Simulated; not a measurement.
How a calculation on TaP (Pm-3m, 2 atoms in the cell) responds to its settings

```xyz
2
Lattice="3.0140 0.0000 0.0000 0.0000 3.0140 0.0000 0.0000 0.0000 3.0140" Properties=species:S:1:pos:R:3 pbc="T T T"
Ta     0.0000     0.0000     0.0000
P      1.5070     1.5070     1.5070
```

Base run A: the program with PBE, self-consistent single point.

Its settings: basis.ecutwfc = 420 eV; kpoints.mp_grid.grid = 9 9 9; hamiltonian.xc = pbe; hamiltonian.pseudopotentials = {kind: paw} (the program's default PAW files); scf.occupations.method = cold; scf.occupations.width = 0.1 eV.

The starting cell was generated: these elements placed on a structure prototype, without a prior relaxation; it need not be a known phase or ordering of this composition. Its lattice was rescaled by a random factor within 2.5 % of one. Spin polarisation is off. In the base run, with a pressure of about 23 GPa the cell is away from its equilibrium volume at this level. The program's pressure includes its estimate of the finite-basis (Pulay) stress.

ΔF is the free energy per atom less that of run A. 

Run A gave: pressure (GPa) 23.00; TS (meV/atom) -0.1.

Runs:
- B: scf.occupations.method, scf.occupations.width = gaussian, 0.1 eV
- C: scf.occupations.method, scf.occupations.width = gaussian, 0.3 eV
- D: scf.occupations.method, scf.occupations.width = fermi_dirac, 0.2 eV
- E: scf.occupations.method, scf.occupations.width = fermi_dirac, 0.3 eV
- F: scf.occupations.method, scf.occupations.width = methfessel_paxton, 0.05 eV
- G: scf.occupations.method, scf.occupations.width = methfessel_paxton, 0.3 eV
- H: scf.occupations.method, scf.occupations.width = cold, 0.05 eV
- I: scf.occupations.method, scf.occupations.width = cold, 0.2 eV
- J: scf.occupations.method, scf.occupations.width = tetrahedron, default

**Question.** What does run C change against A?

**Answer.** The free energy drops by 7.5 meV/atom and the pressure moves little (23.00 to 22.99 GPa).

**Question.** What does run D change against A?

**Answer.** The free energy drops by 25.5 meV/atom and the pressure goes from 23.00 to 23.11 GPa.

**Question.** What does run E change against A?

**Answer.** The free energy falls by 63.6 meV/atom and the pressure goes from 23.00 to 23.48 GPa.

```csv
run,ΔF (meV/atom),pressure (GPa),TS (meV/atom)
A,0.00,23.00,-0.1
B,-1.21,23.00,1.6
C,-7.5,22.99,15.5
D,-25.5,23.11,57.3
E,-63.6,23.48,143.7
F,-0.34,23.04,0.0
G,0.44,22.93,-5.1
H,-0.17,23.01,-0.2
I,-0.20,22.95,0.6
J,-1.08,23.25,0.2
```

Keys are those of the program.
